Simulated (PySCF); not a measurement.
Input file for PySCF: R-BP86/LANL2DZ on BH3OSe (SMILES OB[SeH]), a point of a bond scan (R = 0.963 Å).

```python
from pyscf import gto, scf, dft, mp
from pyscf.data.elements import chemcore

mol = gto.M(
    atom='''
    B    -0.63772716    0.64428711   -0.86271898
    H    -1.32555896    0.17458049   -1.71068208
    O    -0.51682332    1.98782025   -0.80303448
    H     0.04946644    2.32618291   -0.10148283
    Se    0.22537263   -0.64587293    0.33452175
    H     0.93664535    0.33491859    1.17629622
    ''',
    basis='lanl2dz',
    ecp={'Se': 'lanl2dz'},
    charge=0, spin=0, verbose=3, max_memory=1800)
mf = dft.RKS(mol, xc='b88,p86')
mf.conv_tol = 1e-8
mf.max_cycle = 100
mf.kernel()
if not mf.converged:
    mf = mf.newton().run(mf.mo_coeff, mf.mo_occ)
```

Program output:

```
converged SCF energy = -111.170404218977
```

Self-consistency was reached.

Cost: around 3 core-seconds (rough).
